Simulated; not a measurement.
# Ti2NOF MXene bilayer (like faces together) in a perpendicular field, part 2 of 2

Aim: how the Ti2NOF MXene bilayer (like faces together) screens a field along its normal, and what the field does to its bands. A positive field points along +c.

Plane-wave DFT, PBE-D4, built-in PAW (set soft_1); PAW set soft_1 (the session's first sound run).

So far. Step 10 (Relaxing in the field, field 0.1 V/Å): The dipole is 0.0542 e·Å. Step 11 (Field on, atoms free, field -0.1 V/Å): The dipole is -0.0538 e·Å.

### 12. Response, atoms relaxed

This step: plane-wave DFT, PBE-D4, built-in PAW (set soft_1); response to a field along the normal, atoms relaxed; PAW set soft_1.

The same analysis on the two relaxed runs holds the ionic part too; their mesh is coarser, so small differences from the held value can come from that.

Numbers from this step:

- equivalent conductor thickness p/(ε₀AE): 12.67 Å
- distance between the outer atoms: 11.82 Å

Table of dipole of the cell by applied field:

| applied field (V/Å) | dipole of the cell (e·Å) |
| --- | --- |
| -0.1000 | -0.0538 |
| 0.1000 | 0.0542 |

Local field over the applied field, running mean. From the potentials at -0.1 and 0.1 V/Å; running mean over 2.5 Å. Local field over applied field against z:

```
z (Å)  local field over applied field
    5                           1.000
    6                           0.996
    7                           0.892
    8                           0.815
    9                           0.360
   10                           0.150
   11                         -0.0726
   12                          0.0219
   13                         -0.0187
   14                        -0.00122
   15                          0.0426
   16                        -0.00865
   17                         -0.0150
   18                          0.0211
   19                          -0.138
   20                           0.219
   21                           0.443
   22                           0.793
   23                           0.950
   24                           0.997
   25                           1.000
```

Electrons, planar mean, per unit field. The induced electron density by z:

z (Å), induced electron density (e/Å³ per V/Å) and a bar from the least value:
```
      5.5     0.0000 ##############
      6.0     0.0000 ##############
      6.5     0.0001 ##############
      7.0     0.0002 ##############
      7.5     0.0011 ##############
      8.0     0.0057 ################
      8.5     0.0350 #########################
      9.0     0.0006 ##############
      9.5    -0.0391 #
     10.0    -0.0237 ######
     10.5     0.0171 ####################
     11.0     0.0037 ###############
     11.5     0.0023 ###############
     12.0    -0.0017 ##############
     12.5    -0.0062 ############
     13.0     0.0061 ################
     13.5    -0.0008 ##############
     14.0     0.0084 #################
     14.5     0.0018 ###############
     15.0    -0.0001 ##############
     15.5    -0.0026 #############
     16.0    -0.0056 ############
     16.5     0.0009 ##############
     17.0    -0.0031 #############
     17.5     0.0065 ################
     18.0    -0.0026 #############
     18.5    -0.0008 ##############
     19.0    -0.0118 ##########
     19.5    -0.0041 #############
     20.0     0.0280 #######################
     20.5     0.0489 ##############################
     21.0    -0.0434 
     21.5    -0.0190 ########
     22.0    -0.0031 #############
     22.5    -0.0006 ##############
     23.0    -0.0001 ##############
     23.5     0.0000 ##############
     24.0     0.0000 ##############
     24.5     0.0000 ##############
```

The induced dipole is that of a conductor 12.67 Å thick.

### 13. A changed input

This step: plane-wave DFT, PBE-D4, built-in PAW (set soft_1).

An input spoilt on purpose, to show how the run answers: it repeats the earlier run at 0.05 V/Å with basis.ecutrho_ratio to 1, and scf.max_iter set to 60.

Input file input.yaml:

```yaml
crystal:
  lattice:
    - [2.9840997128, 0.0, 0.0]
    - [-1.4920498564, 2.5843061587, 0.0]
    - [0.0, 0.0, 29.8129510092]
  atoms:
    - { symbol: F, position: [0.3333333333, 0.6666666667, 0.3018822255] }
    - { symbol: Ti, position: [0.6666666667, 0.3333333333, 0.3445659555] }
    - { symbol: "N", position: [0.0, 0.0, 0.3822592866] }
    - { symbol: Ti, position: [0.3333333333, 0.6666666667, 0.4245514514] }
    - { symbol: O, position: [0.6666666667, 0.3333333333, 0.4562399744] }
    - { symbol: F, position: [0.6666666667, 0.3333333333, 0.6981177745] }
    - { symbol: Ti, position: [0.0, 0.0, 0.6554409055] }
    - { symbol: "N", position: [0.3333333333, 0.6666666667, 0.6177226643] }
    - { symbol: Ti, position: [0.6666666667, 0.3333333333, 0.5753825767] }
    - { symbol: O, position: [0.0, 0.0, 0.5438260675] }
kpoints:
  mp_grid: { grid: [18, 18, 1] }
  band_path:
    path: [[0, 0, 0], [0.5, 0, 0], [0.33333333, 0.33333333, 0], [0, 0, 0]]
    npoints: 16
hamiltonian:
  xc: pbe
  dispersion: d4
  pseudopotentials: { kind: paw, paw: { folder: soft_1 } }
scf:
  occupations: { method: fermi_dirac, width: 0.02585 }
  convergence: { dr2_threshold: 1.0e-10 }
  max_iter: 60
efield:
  axis: 3
  dipole_correction: true
  ramp_position: 0.97
  ramp_width: 0.06
  amplitude: 0.05
output:
  write_potential: true
  write_density: true
  volumetric_format: npy
basis:
  ecutrho_ratio: 1
```

Launch:

```sh
> dft run input.yaml --threads 4 --pin off --max-ram 6144MiB --backend cpu --events-out ev --progress --plain --runs-dir out
```

The job ended after 31 s (4 threads of Arm Neoverse V1, shared host; peak memory 0.76 GiB).

```
                     quantity  this run  earlier run  difference
dipole along the normal (e·Å)   0.02417      0.02583     -0.0017
```

It moves by -0.00166 e·Å.

With this change the program also warns of density in the ramp of the sawtooth; these numbers are not the system's.

### 14. A changed input

Another changed input: it repeats the earlier run at 0.05 V/Å with scf.mixing.algorithm to anderson, scf.mixing.beta to 0.05 and scf.mixing.ndim to 2.

Edit input.yaml of step 13 so:

```diff
@@ -28,3 +28,3 @@
   convergence: { dr2_threshold: 1.0e-10 }
-  max_iter: 60
+  mixing: { algorithm: anderson, beta: 0.05, ndim: 2 }
 efield:
@@ -39,3 +39 @@
   volumetric_format: npy
-basis:
-  ecutrho_ratio: 1
```

Wall time 1.8 min (4 threads); peak memory 1.2 GiB; 7.2 min of CPU time.

Numbers from this step:

| Quantity | Value |
| --- | --- |
| energy at zero smearing | -13533.8775 eV |
| dipole along the normal | 0.02583 e·Å |

Electronic bands along the path, in eV, zero at the Fermi level:

| point | band 39 | band 40 | band 41 | band 42 | band 43 | band 44 | band 45 | band 46 |
| --- | --- | --- | --- | --- | --- | --- | --- | --- |
| Γ | -3.34 | -3.32 | -0.06 | -0.06 | -0.05 | -0.05 | 0.39 | 0.49 |
| halfway | -3.52 | -3.38 | -0.73 | -0.68 | 0.70 | 0.71 | 0.71 | 0.71 |
| M | -3.92 | -3.83 | -1.07 | -1.01 | 1.12 | 1.14 | 1.70 | 1.70 |
| halfway | -3.67 | -3.61 | -0.56 | -0.55 | 1.18 | 1.19 | 1.22 | 1.23 |
| K | -3.72 | -3.63 | 0.37 | 0.37 | 0.60 | 0.60 | 0.96 | 0.96 |
| halfway | -3.45 | -3.41 | -0.28 | -0.23 | -0.10 | -0.08 | 1.34 | 1.34 |
| Γ | -3.34 | -3.32 | -0.06 | -0.06 | -0.05 | -0.05 | 0.39 | 0.49 |

```csv
quantity,this run,earlier run,difference
dipole along the normal (e·Å),0.02583,0.02583,2.2e-7
```

The dipole moves by under 0.5 % or 5e-5 e·Å. The run took 77 SCF cycles against 14.

Of the bands kept, 4 cross the Fermi level on this path.

### 15. Summary of results

```yaml
gap_without_field: none
work_function_upper_face: 4.51 eV
equivalent_conductor_thickness_atoms_held: 12.1 Å
equivalent_conductor_thickness_atoms_relaxed: 12.7 Å
```

The induced dipole equals that of a perfect conductor 12.10 Å thick, while the outer atoms lie 11.81 Å apart. Letting the atoms follow the field adds 0.57 Å to the equivalent conductor thickness: the ionic part of the response. There is no gap over 0.03 eV, with or without the field. The main runs have no spin polarisation; a magnetic state could lie lower and would change these results. The MXene's terminations sit over the metal atoms of its far layer; the site over carbon or nitrogen, which some compounds prefer, was not run.

[Logs are printed without paths, hosts, clocks, repeated set-up lines and the standing remarks that a program may print on its own settings, such as how far it seeks lower states.]

[Hosts, paths, dates, database ids (printed as entryN), source tags and the programs' standing remarks are cut or masked in the printed files.]

[Maps of the electrostatic potential energy from the program leave out the sawtooth potential of an applied field or a dipole correction, so their vacuum need not be flat; planar profiles and work functions include it.]
